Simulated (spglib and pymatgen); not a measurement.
An unreduced description of a crystal follows.

```yaml
crystal:
  lattice:
    - [0.00000, 0.00000, 6.56868]
    - [12.05385, -4.34803, 0.00000]
    - [12.05385, 0.00000, 6.56868]
  atoms:
    - { symbol: B, position: [0.47247, 0.51989, 0.35158] }
    - { symbol: B, position: [0.86087, 0.01989, 0.96318] }
    - { symbol: B, position: [0.38273, 0.67869, 0.69278] }
    - { symbol: B, position: [0.01967, 0.67869, 0.30438] }
    - { symbol: B, position: [0.77113, 0.17869, 0.30438] }
    - { symbol: B, position: [0.61233, 0.51989, 0.96318] }
    - { symbol: B, position: [0.63127, 0.17869, 0.69278] }
    - { symbol: B, position: [0.22393, 0.01989, 0.35158] }
    - { symbol: O, position: [0.88291, 0.11373, 0.97265] }
    - { symbol: O, position: [0.57135, 0.61373, 0.97265] }
    - { symbol: O, position: [0.54247, 0.08485, 0.50153] }
    - { symbol: O, position: [0.33125, 0.20087, 0.26505] }
    - { symbol: O, position: [0.53821, 0.70087, 0.26505] }
    - { symbol: O, position: [0.85403, 0.58485, 0.50153] }
    - { symbol: O, position: [0.91235, 0.49771, 0.39091] }
    - { symbol: O, position: [0.11551, 0.20087, 0.68775] }
    - { symbol: O, position: [0.90855, 0.70087, 0.68775] }
    - { symbol: O, position: [0.12809, 0.49771, 0.96821] }
    - { symbol: O, position: [0.36069, 0.58485, 0.68331] }
    - { symbol: O, position: [0.33505, 0.99771, 0.96821] }
    - { symbol: O, position: [0.67225, 0.08485, 0.68331] }
    - { symbol: O, position: [0.70113, 0.61373, 0.15443] }
    - { symbol: O, position: [0.70539, 0.99771, 0.39091] }
    - { symbol: O, position: [0.38957, 0.11373, 0.15443] }
    - { symbol: Sr, position: [0.13329, 0.61078, 0.06649] }
    - { symbol: Sr, position: [0.11031, 0.58780, 0.58947] }
    - { symbol: Sr, position: [0.11031, 0.08780, 0.58947] }
    - { symbol: Sr, position: [0.13329, 0.11078, 0.06649] }
```

Question: What is the symmetry of this crystal? Give space group, standard cell and sites.

Answer: Orthorhombic, point group mmm, Pearson symbol oP28; the primitive cell holds 28 atoms. Sites, in one of the equivalent choices of origin:

Space group Pbcn (No. 60); a = 12.054 Å, b = 4.348 Å, c = 6.569 Å, α = β = γ = 90.00°

```tsv
atom	site	symmetry	x	y	z
Sr	4c	.2.	0.0000	0.2385	0.2500
B	8d	1	0.3058	0.1706	0.1257
O	8d	1	0.4091	0.2644	0.0942
O	8d	1	0.2113	0.3516	0.1465
```

The structure is the DFT-relaxed one (GGA, GGA+U or r2SCAN) of Materials Project entry mp-9749. (spglib and pymatgen; tolerance 0.01 Å.)
